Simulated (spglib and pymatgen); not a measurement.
## TmSiPt: one structure

This cell was written in a non-standard basis with a shifted origin.

```
TmSiPt
1.0
   -3.23520     5.57300    -4.88694
   -3.88613    -9.12443     1.86030
   -2.80934     6.24229    -0.71459
Pt Si Tm
4 4 4
Direct
  0.83962   0.10936   0.89446
  0.83962   0.77900   0.06410
  0.33962   0.60936   0.79636
  0.33962   0.27900   0.96600
  0.83962   0.10635   0.28043
  0.33962   0.60635   0.40437
  0.83962   0.78201   0.45609
  0.33962   0.28201   0.58003
  0.83962   0.49202   0.48154
  0.33962   0.99202   0.97460
  0.83962   0.39634   0.88586
  0.33962   0.89634   0.37892
```

Problem. What is the symmetry of this crystal? Give space group, standard cell and sites.

Solution. Orthorhombic, point group mmm, Pearson symbol oP12; the primitive cell holds 12 atoms. Sites, in one of the equivalent choices of origin:

Space group Pnma (No. 62); a = 6.8825 Å, b = 4.2471 Å, c = 7.3789 Å, α = 90.00°, β = 90.00°, γ = 90.00°

| atom | site | symmetry | x | y | z |
|---|---|---|---|---|---|
| Tm | 4c | .m. | 0.4965 | 0.2500 | 0.2978 |
| Si | 4c | .m. | 0.1880 | 0.7500 | 0.4122 |
| Pt | 4c | .m. | 0.2009 | 0.2500 | 0.5848 |

The structure is the DFT-relaxed one (GGA, GGA+U or r2SCAN) of Materials Project entry mp-1095501. (spglib and pymatgen; tolerance 0.01 Å.)
